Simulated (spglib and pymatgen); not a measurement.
Space group Pmm2 (No. 25); a = 3.8794 Å, b = 4.0167 Å, c = 10.3001 Å, α = 90.00°, β = 90.00°, γ = 90.00°

```
atom  site  symmetry       x       y       z
----  ----  --------  ------  ------  ------
Er      1d       mm2  0.5000  0.5000  0.3618
Er      1b       mm2  0.0000  0.5000  0.8564
Er      1a       mm2  0.0000  0.0000  0.1422
Er      1c       mm2  0.5000  0.0000  0.6409
Si      1d       mm2  0.5000  0.5000  0.0674
Ni      1b       mm2  0.0000  0.5000  0.5704
Ni      1a       mm2  0.0000  0.0000  0.4300
Ni      1c       mm2  0.5000  0.0000  0.9310
```

Question: How many optical modes are there at Γ, of which symmetry, and which show in IR and Raman spectra?

Answer: Point group mm2, 8 atoms in the primitive cell, 24 modes. Γ = 8A1 + 8B1 + 8B2. Acoustic: A1 + B1 + B2. IR active: 7A1 + 7B1 + 7B2. Raman active: 7A1 + 7B1 + 7B2. Silent: none. (Labels as in phonopy's character tables, standard setting.)

Question: State what symmetry allows for the dielectric, piezoelectric and elastic tensors.

Answer: 
```
Quantity                                                                                Value
------------------------  -------------------------------------------------------------------
Point group                                                                               mm2
Centre of inversion                                                                        no
Chiral (Sohncke) group                                                                     no
Spontaneous polarisation                                                allowed, components z
Dielectric tensor                                       3 independent; non-zero ε11, ε22, ε33
Piezoelectric tensor                          5 independent; non-zero d15, d24, d31, d32, d33
Elastic tensor            9 independent; non-zero C11, C12, C13, C22, C23, C33, C44, C55, C66
```

(Cartesian frame: a along x, b in the xy plane; Voigt indices.)

The structure is the DFT-relaxed one (GGA, GGA+U or r2SCAN) of Materials Project entry mp-1225662. (spglib and pymatgen; tolerance 0.01 Å.)
